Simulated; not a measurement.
Torsion H5–C1–O2–Si3 in CH6O2Si (SMILES CO[SiH2]O); at each angle all else is relaxed with GFN2-xTB, and the levels are single points there.
Geometry at 60° (charge 0, multiplicity 1):
```xyz
10

C      1.485    -0.261     0.135
O      0.791     0.948     0.064
Si    -0.387     1.400    -0.939
O      0.134     1.189    -2.470
H      2.005    -0.464    -0.804
H      2.216    -0.181     0.941
H      0.805    -1.090     0.348
H     -1.608     0.606    -0.766
H     -0.516     2.798    -0.571
H     -0.403     1.432    -3.217
```

On the grid 0° to 120°, 0° is the highest and 60° the lowest point at MP2/CBS(cc-pV(T+d)Z, cc-pV(Q+d)Z) + ΔCCSD(T)/cc-pV(T+d)Z.

Cores are frozen in the correlated methods.

Programs: an electronic-structure code (Gaussian orbitals). Each number belongs to the level named beside it.

Predict the energy at 0° less that at 60° from PBE0/def2-TZVPP.

0.6 kcal/mol

The program is a quantum-chemistry and plane-wave code.
